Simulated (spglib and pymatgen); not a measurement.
Space group R-3m, hexagonal axes (No. 166); a = b = 6.039 Å, c = 30.397 Å, α = β = 90.00°, γ = 120.00°

```
atom  site  symmetry       x       y       z
----  ----  --------  ------  ------  ------
Li      6c        3m  0.0000  0.0000  0.4346
Li      6c        3m  0.0000  0.0000  0.0653
V       9e      .2/m  0.0000  0.5000  0.0000
V       9d      .2/m  0.5000  0.5000  0.5000
Sb      6c        3m  0.0000  0.0000  0.2501
O       6c        3m  0.0000  0.0000  0.3672
O       6c        3m  0.0000  0.0000  0.1328
O      18h        .m  0.3650  0.1825  0.0411
O      18h        .m  0.1508  0.3016  0.2078
```

Primitive lattice vectors (Å):
```
 3.0195   1.7433  10.1322
-3.0195   1.7433  10.1322
 0.0000  -3.4866  10.1322
```

### Question
Compute the reciprocal basis b1, b2, b3 (a_i·b_j = 2π δ_ij).

### Answer
rows in 1/Å:
```
 1.0404   0.6007   0.2067
-1.0404   0.6007   0.2067
 0.0000  -1.2014   0.2067
```

Zone volume 0.7751 Å⁻³.

### Question
How many irreducible k-points remain of a Γ-centred 9×9×9 mesh, with time reversal?

### Answer
85 of 729.

The structure is the DFT-relaxed one (GGA, GGA+U or r2SCAN) of Materials Project entry mp-756138. Analysis: spglib and pymatgen, 0.01 Å.
